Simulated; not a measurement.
Input file for the program: R-CCSD(T)/aug-cc-pV(T+d)Z on PH3 (SMILES P). Files ending in .json are basis or fitting sets from the Basis Set Exchange.

Input for the program:
```yaml
crystal:
  periodic: [false, false, false]
  atoms:
    - {symbol: P, position_ang: [-0.24574023, -0.09857167, 0.36338378]}
    - {symbol: H, position_ang: [0.62911160, -1.20414903, 0.49038457]}
    - {symbol: H, position_ang: [-1.41156974, -0.86927398, 0.58844058]}
    - {symbol: H, position_ang: [-0.33038640, -0.20011901, -1.05035054]}
basis:
  gaussian:
    orbitals: aug-cc-pV_T+d_Z.json
magnetization: {spin_polarized: false}
correlation: {method: ccsd_t, electrons: outside_noble_gas}
scf: {lower_state_search: off}
```

Program output:

```
Functional definition: HF
[...]
these checks for a lower state are left out or cut short: stability, starts, cluster_reference, orbital_swaps, neighbouring_geometries, increment
integrals: 0.20 GiB planned
685 factors; integrals over basis functions are off by at most 1.3e-3 eV
mean field: 0.20 GiB planned
mean field evaluation 1: about -9319.0164 eV, gradient 9.9e0 eV
mean field evaluation 2: about -9319.0165 eV, gradient 9.9e0 eV
mean field evaluation 4: about -9319.6338 eV, gradient 1.1e0 eV
mean field evaluation 8: about -9319.6429 eV, gradient 4.5e-4 eV
mean field -9319.64293541 eV, -342.4905607956 hartree, gradient 1.3e-6 eV, S^2 0.000000; 0 other end points of the search recorded, 0 dependent functions left out
5 core orbitals not correlated
reference -9319.64293541 eV, -342.4905607956 hartree; 4, 4 occupied and 115, 115 virtual orbitals, 685 factors
second order -4.71187025 eV of doubles, -0.00000000 eV of singles
coupled cluster: 0.49 GiB planned
cycle   1  -5.26122537 eV  change   -5.5e-1 eV  update   5.8e-2
cycle   2  -5.46770765 eV  change   -2.1e-1 eV  update   2.0e-2
cycle   3  -5.47993170 eV  change   -1.2e-2 eV  update   5.6e-3
cycle   4  -5.47788835 eV  change    2.0e-3 eV  update   1.9e-3
cycle   5  -5.47731248 eV  change    5.8e-4 eV  update   5.0e-4
cycle   6  -5.47730140 eV  change    1.1e-5 eV  update   1.5e-4
cycle   7  -5.47732087 eV  change   -1.9e-5 eV  update   4.9e-5
cycle   8  -5.47732303 eV  change   -2.2e-6 eV  update   1.5e-5
cycle   9  -5.47732077 eV  change    2.3e-6 eV  update   4.6e-6
perturbative correction -0.19428613 eV, -0.0071398834 hartree
Total energy: -9325.31454231 eV, -342.6989885048 hartree
Checks for a lower state left out: stability, starts, cluster_reference, orbital_swaps, neighbouring_geometries, increment
```

The run converged.

Cost: roughly 5 core-seconds.
